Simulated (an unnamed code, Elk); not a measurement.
# Dielectric function and optical constants of AlInSe2 (model structure)

Aim: the dielectric function of AlInSe2 (model structure), and the optical constants that follow from it. The structure is a model built here, which may or may not match a known phase. It was built so: 1 of the 2 In atoms of the cell replaced by Al in the C2/m structure of InSe. The cell is first relaxed with the unnamed code.

Program: Elk 11.2.3 (patched build). Level of theory: DFT, PBE, all-electron APW+lo, Dirac cores, scalar-relativistic bands, independent-particle optical response without local fields. Results are calculated unless marked as measured.

Report form: the programs' logs are mostly left out.

## (1) The starting structure

The structure is monoclinic, space group Cm (No. 8). Conventional cell: a = 11.313 Å, b = 3.962 Å, c = 4.444 Å, α = 90.00°, β = 110.30°, γ = 90.00°. Nearest to In lie 3 Se at 2.49 to 2.68 Å and 1 Al at 2.64 Å. Se has 1 Al at 2.49 Å and 2 In at 2.68 Å nearest. Se has 1 In at 2.49 Å and 2 Al at 2.68 Å nearest. Nearest to Al lie 3 Se at 2.49 to 2.68 Å and 1 In at 2.64 Å. 1 of the 2 In atoms of the cell replaced by Al in the C2/m structure of InSe. Farther neighbours and most contacts between anions are not listed.

## (2) Relaxation

The structure was built or cut out here, so it is relaxed before any spectrum is computed.

This step: DFT, PBE, plane-wave PAW, default files, scalar-relativistic, relaxation (unnamed code).

Contents of input.yaml:

```yaml
crystal:
  lattice:
    - [5.65625504, -1.98087882, 0.0]
    - [5.65625504, 1.98087882, 0.0]
    - [-1.54172685, 0.0, 4.16770773]
  atoms:
    - { symbol: In, position: [0.884, 0.884, 0.005] }
    - { symbol: Se, position: [0.34, 0.34, 0.358] }
    - { symbol: Se, position: [0.66, 0.66, 0.642] }
    - { symbol: Al, position: [0.116, 0.116, 0.995] }
kpoints:
  mp_grid: { grid: [6, 6, 6] }
scf:
  occupations: { method: fermi_dirac, width: 0.05 }
hamiltonian:
  xc: pbe
output:
  forces: true
  stress: true
relax:
  f_tol: 0.02
  max_steps: 50
  cell: {}
```

Launch:

```sh
$ dft run input.yaml --threads 4 --pin off --max-ram 8192MiB --backend cpu --events-out ev --progress --plain --runs-dir out
```

Elapsed: 90 s, on 4 threads of Arm Neoverse V2, shared host; peak memory 0.58 GiB.

Step by step (22 of 24):

```csv
step,energy less that of the first step (eV),largest force component (eV/Å),pressure (GPa),volume (Å³)
1,0.0000,1.9943,3.81,93.39
2,-0.3919,0.4064,0.36,98.31
3,-0.4010,0.6587,1.29,102.35
4,-0.4993,0.2656,0.28,104.18
5,-0.5269,0.1263,-0.13,106.35
6,-0.5436,0.0924,0.10,109.16
8,-0.5470,0.0095,0.00,110.04
9,-0.5470,0.0149,-0.02,110.14
10*,-0.5701,0.0142,0.29,110.14
11,-0.5853,0.0160,0.25,112.63
12,-0.6026,0.0145,0.23,115.87
13,-0.6155,0.0202,0.12,119.09
14,-0.6220,0.0748,0.24,122.62
15,-0.6229,0.0278,-0.02,123.69
16,-0.6229,0.0166,0.00,124.01
17,-0.6230,0.0048,0.01,124.01
19,-0.6383,0.0372,0.19,127.17
20,-0.6415,0.0324,0.10,131.04
21,-0.6419,0.0642,0.07,134.67
22,-0.6420,0.0420,-0.07,134.77
23,-0.6422,0.0061,0.01,134.78
24*,-0.6446,0.0067,0.01,134.78
```

Relaxation steps marked * repeat the geometry before them on a plane-wave basis chosen anew for their cell, so energy and pressure can jump there. Other such steps can lie between the rows shown. Relaxation step 7 was tried and not accepted.

The run keeps the 2 symmetry operations that it works with, so distortions that break them were not tested.

```csv
cell as run,before,after,change
a (Å),5.993,5.711,-4.7 %
b (Å),5.993,5.711,-4.7 %
c (Å),4.444,6.665,+50.0 %
α (°),109.11,104.40,-4.3 %
β (°),109.11,104.40,-4.3 %
γ (°),38.60,40.02,+3.7 %
volume (Å³/atom),23.35,33.70,+44.3 %
```

The atoms that moved most (Å, as changes of fractional coordinates times the final cell):

```csv
atom,dx,dy,dz,length
Se3,-0.166,0.000,0.663,0.683
Se2,-0.137,0.000,-0.650,0.664
Al4,0.203,0.000,-0.292,0.356
In1,0.099,0.000,0.279,0.296
```

The relaxation ends with a largest force component of 0.0067 eV/Å and a pressure of 0.01 GPa.

## (3) Ground state

The self-consistent density comes first; it also tells whether there is a gap, which decides the occupations and the need for a Drude term.

This step: DFT, PBE, all-electron APW+lo, Dirac cores, scalar-relativistic bands, ground state (Elk 11.2.3 (patched build)).

Contents of elk.in:

```
tasks
  0
  120

xctype
  20

nempty
  14

lorbcnd
  .true.

rgkmax
  7.0

swidth
  0.0018375

maxscl
  100

epsengy
  1e-05

sppath
  './'

avec
  10.136046835515 -3.692818811236 -0.294664327351
  10.136046835515 3.692818811236 -0.294664327351
  -2.979902821607 0.000000000000 12.236604857663

atoms
  3
  'In.in'
  1
  0.899659107100 0.899659107100 0.048794961300   0.000 0.000 0.000
  'Se.in'
  2
  0.312312928800 0.312312928800 0.256338973400   0.000 0.000 0.000
  0.659600742500 0.659600742500 0.744327138300   0.000 0.000 0.000
  'Al.in'
  1
  0.128427221600 0.128427221600 0.950538927000   0.000 0.000 0.000

ngridk
  9 9 5
```

Launch:

```sh
$ OMP_NUM_THREADS=4 elk
```

This step gave:

- total energy: -10987 Ha
- Fermi energy: 2.716 eV
- DOS at the Fermi level: 7.24e-8 states/eV/cell
- gap on the k-mesh: 1.632 eV
- direct gap on the mesh: 2.146 eV

There is a gap, 1.63 eV on this mesh (points off the mesh can give less), so no carriers' term is needed.

## (4) Independent particles

With the density converged, the vertical transitions are summed over the zone.

This step: DFT, PBE, all-electron APW+lo, Dirac cores, scalar-relativistic bands, independent-particle optical response without local fields (Elk 11.2.3 (patched build)).

elk.in: that of step 3 with these lines changed.

```diff
@@ -1,4 +1,8 @@
 tasks
-  0
-  120
+  121
+
+optcomp
+  1 1
+  2 2
+  3 3
 
@@ -17,9 +21,7 @@
 swidth
-  0.0018375
+  0.0036749
 
-maxscl
-  100
-
-epsengy
-  1e-05
+wplot
+  400 100 0
+  0.0 0.80849
```

Launch:

```sh
$ OMP_NUM_THREADS=4 elk
```

This step gave:

* electronic dielectric constant ε∞, mean over x, y and z (by symmetry where fewer were run): 6.345
* main peak of Im epsilon, first axis: 3.904 eV
* centre of weight of the strongest loss peak in the window: 14.85 eV

The Im ε has structure finer than the step of the table below, so its rows give means over 1 eV, whole bins alone (the curve runs from 0 to 21.9 eV). Peaks (eV: height): E ∥ x 3.3: 11.4, 3.9: 11.6, 6.4: 5.20; E ∥ y 4.5: 14.9; E ∥ z 5.0: 9.06, 6.1: 7.25, 6.9: 9.43.

Values under the direct gap are tails of Lorentzian lines. Table of Im ε by photon energy; means over each step:

```csv
photon energy (eV),E ∥ x,E ∥ y,E ∥ z
1,0.112,0.0599,0.0428
2,1.37,0.239,0.248
3,7.77,2.66,1.66
4,9.40,9.77,5.35
5,7.33,11.5,7.95
6,4.47,6.31,6.24
7,3.58,4.15,8.02
8,2.31,3.16,3.85
9,2.46,2.08,2.05
10,1.75,1.20,1.25
11,1.13,0.637,0.709
12,0.836,0.478,0.569
13,0.544,0.441,0.475
14,0.461,0.349,0.427
15,0.396,0.323,0.365
16,0.391,0.327,0.345
17,0.379,0.311,0.328
18,0.325,0.253,0.293
19,0.255,0.227,0.222
20,0.208,0.203,0.214
21,0.184,0.186,0.199
```

The Re ε by photon energy:

```csv
photon energy (eV),E ∥ x,E ∥ y,E ∥ z
0.0,7.12,6.44,5.47
0.5,7.23,6.50,5.52
1.0,7.58,6.71,5.66
1.5,8.33,7.10,5.95
2.0,10.2,7.81,6.49
2.5,11.2,9.31,7.17
3.0,11.7,10.4,8.01
3.5,6.10,11.9,8.52
4.0,1.23,9.44,8.40
4.5,1.91,5.24,7.05
5.0,-0.491,-0.418,3.33
5.5,-1.39,-2.00,1.99
6.0,0.496,-1.52,3.08
6.5,-0.801,-2.05,2.83
7.0,-1.36,-1.85,-1.61
7.5,-1.07,-1.54,-2.96
8.0,-0.140,-1.92,-3.49
8.5,-0.0622,-1.80,-2.17
9.0,-0.749,-1.34,-1.88
9.5,-0.819,-1.66,-1.62
10.0,-0.704,-1.38,-1.55
10.5,-0.896,-1.09,-1.09
11.0,-0.634,-0.781,-0.785
11.5,-0.442,-0.513,-0.503
12.0,-0.484,-0.326,-0.345
12.5,-0.306,-0.177,-0.236
13.0,-0.153,-0.0611,-0.0725
13.5,-0.0226,-0.0330,2.5e-4
14.0,0.0410,0.0603,0.0680
14.5,0.114,0.176,0.117
15.0,0.226,0.224,0.196
15.5,0.252,0.289,0.242
16.0,0.340,0.364,0.341
16.5,0.359,0.372,0.344
17.0,0.314,0.322,0.357
17.5,0.378,0.400,0.403
18.0,0.336,0.382,0.344
18.5,0.397,0.455,0.420
19.0,0.414,0.492,0.436
19.5,0.435,0.479,0.488
20.0,0.486,0.526,0.537
20.5,0.510,0.538,0.526
21.0,0.510,0.543,0.525
21.5,0.531,0.557,0.528
```

The refractive index n and extinction k by photon energy:

```csv
photon energy (eV),"n, E ∥ x","k, E ∥ x","n, E ∥ y","k, E ∥ y"
0,2.67,0,2.54,0
2,3.20,0.137,2.79,0.0348
4,2.41,2.14,3.37,1.38
6,1.57,1.41,1.78,2.17
8,1.04,1.10,0.922,1.66
10,0.771,1.14,0.449,1.26
12,0.501,0.858,0.353,0.671
14,0.498,0.455,0.451,0.378
16,0.657,0.302,0.650,0.242
18,0.639,0.270,0.655,0.215
20,0.713,0.149,0.739,0.141
```

The reflectivity at normal incidence has structure finer than the step of the table below, so its rows give means over 0.5 eV, whole bins alone (the curve runs from 0 to 21.9 eV). Peaks (eV: height): E ∥ x 3.30: 38.6, 3.96: 41.4, 5.12: 42.1, 7.21: 39.3, 9.35: 34.2, 10.67: 36.9, 12.16: 35.0; E ∥ y 5.28: 49.4, 6.16: 47.6, 8.42: 45.1, 10.67: 53.6; E ∥ z 5.06: 35.1, 7.92: 57.0, 10.07: 53.5.

The reflectivity at normal incidence by photon energy; means over each step:

```csv
photon energy (eV),E ∥ x (%),E ∥ y (%),E ∥ z (%)
0.5,21.0,19.1,16.2
1.0,21.9,19.6,16.7
1.5,23.7,20.7,17.5
2.0,27.3,22.4,19.0
2.5,30.8,25.7,21.0
3.0,35.4,28.7,23.4
3.5,36.2,32.7,26.4
4.0,38.4,36.3,28.6
4.5,34.6,43.0,31.7
5.0,40.0,46.3,34.4
5.5,37.7,44.1,28.4
6.0,28.0,42.1,28.6
6.5,34.5,42.7,32.2
7.0,37.9,39.0,42.3
7.5,33.9,38.5,47.8
8.0,23.9,42.7,55.5
8.5,24.5,44.2,49.1
9.0,30.5,40.7,47.5
9.5,31.7,47.2,47.3
10.0,29.5,50.4,50.3
10.5,35.1,52.0,50.6
11.0,33.8,50.6,47.4
11.5,30.0,44.7,40.5
12.0,33.0,38.6,35.8
12.5,32.0,31.8,31.0
13.0,26.6,24.4,24.7
13.5,21.4,23.5,21.0
14.0,18.2,19.2,17.7
14.5,14.8,13.5,15.0
15.0,11.3,11.1,12.2
15.5,9.52,8.70,10.0
16.0,7.36,6.59,7.30
16.5,7.29,6.78,7.46
17.0,7.82,7.46,6.75
17.5,6.34,5.53,5.77
18.0,6.98,5.51,6.43
18.5,5.69,4.14,5.01
19.0,5.04,3.48,4.37
19.5,4.45,3.49,3.37
20.0,3.63,2.91,2.87
20.5,3.24,2.68,2.90
21.0,3.07,2.60,2.90
21.5,2.63,2.27,2.65
```

Values under the direct gap are tails of Lorentzian lines. The loss function −Im 1/ε at q → 0 by energy loss; read off at these points:

```csv
energy loss (eV),E ∥ x,E ∥ y,E ∥ z
0.00,0,0,0
0.50,8.3e-4,6.2e-4,6.1e-4
1.00,0.00179,0.00128,0.00127
1.50,0.00317,0.00206,0.00213
2.00,0.00833,0.00319,0.00449
2.50,0.0280,0.00746,0.00987
3.00,0.0386,0.0254,0.0208
3.50,0.0773,0.0292,0.0428
4.00,0.0959,0.0530,0.0545
4.50,0.121,0.0598,0.0706
5.00,0.122,0.0783,0.0983
5.50,0.189,0.135,0.153
6.00,0.223,0.125,0.118
6.50,0.190,0.180,0.114
7.00,0.246,0.192,0.111
7.50,0.374,0.225,0.126
8.00,0.437,0.234,0.143
8.50,0.370,0.270,0.229
9.00,0.367,0.334,0.265
9.50,0.464,0.302,0.308
10.00,0.491,0.354,0.315
10.50,0.497,0.445,0.444
11.00,0.690,0.620,0.630
11.50,0.801,0.975,0.973
12.00,0.883,1.43,1.29
12.50,1.32,2.04,1.58
13.00,1.71,2.23,2.03
13.50,2.04,2.45,2.23
14.00,2.19,2.85,2.29
14.08,2.20,2.88,2.31
14.19,2.26,2.78,2.33
14.50,2.26,2.37,2.41
15.00,1.95,2.09,2.14
15.50,1.80,1.73,1.95
16.00,1.45,1.36,1.47
16.50,1.38,1.35,1.45
17.00,1.57,1.55,1.39
17.50,1.31,1.14,1.20
18.00,1.49,1.25,1.44
18.50,1.19,0.819,1.04
19.00,1.06,0.774,0.919
19.50,0.933,0.807,0.709
20.00,0.757,0.651,0.663
20.50,0.690,0.616,0.679
21.00,0.614,0.570,0.650
21.50,0.523,0.473,0.522
```

From ε follow the optical constants at some laser and lamp lines:

```csv
wavelength (nm),n x,k x,R (%) x,1/α x,n y,k y,R (%) y,1/α y
1064,2.79,0.023,22.3,3.6 µm,2.61,0.013,19.9,6.3 µm
800,2.91,0.041,23.8,1.5 µm,2.67,0.021,20.8,3.1 µm
532,3.30,0.369,29.1,115 nm,2.94,0.061,24.3,692 nm
450,3.49,0.851,33.1,42 nm,3.19,0.278,27.6,129 nm
405,3.63,1.205,36.6,27 nm,3.24,0.485,28.9,66 nm
248,1.96,2.085,40.2,9.5 nm,2.49,2.566,46.9,7.7 nm
193,1.56,1.659,32.9,9.3 nm,1.25,1.958,43.8,7.8 nm
```

Below the direct gap, k and the depth come from the tails of the Lorentzian lines, not from transitions.

Rows near the edge hang on the gap, which this functional as a rule makes too small, and phonon-assisted absorption is left out.

## (5) Outcome

| Item | Value |
| --- | --- |
| electronic dielectric constant ε∞, mean over x, y and z (by symmetry where fewer were run) (independent particles) | 6.34 |
| main peak of Im epsilon, first axis | 3.90 eV |
| centre of weight of the strongest loss peak in the window, first axis | 14.9 eV |

**Reading.** At this level (PBE, independent particles) AlInSe2 has a mean ε∞ = 6.34 and n = 2.72 at 1550 nm (E ∥ x), and Im ε peaks at 3.9 eV (E ∥ x). The cell grew by 44.3 % in volume. On the mesh the gap is 1.63 eV and the least direct gap 2.15 eV, so on this mesh the band edges lie at different points. Distinct maxima of Im ε, read by a parabola through the highest points, lie at 3.29 eV (11), 3.90 eV (12), 4.74 eV (8.5) and 6.46 eV (5.2) for E ∥ x. The static values by axis are 7.12 (x), 6.44 (y), 5.47 (z). Excitons and phonon-assisted transitions are missing, and so are local fields; PBE gaps are as a rule too small, which pulls the onset down and ε∞ up. Spin-orbit coupling is left out although heavy atoms are present. The sum runs over mesh points, so small or evenly spaced maxima can still be ripples of the mesh. The cell grew by 44 % in the relaxation, which can come from the guessed start or, where layers or molecules are weakly bound, from the missing dispersion term; a larger cell lowers ε. Besides steps told in other documents, this task had 3 steps that ran out of time; those not told in a step above aren't shown.

[Machine, clock and banner lines and Python warnings are left out of the logs.]

[Logs are printed without paths, hosts, clocks, repeated set-up lines and the standing remarks that a program may print on its own settings, such as how far it seeks lower states.]

[Hosts, paths, dates, database ids (printed as entryN), source tags and the programs' standing remarks are cut or masked in the printed files.]
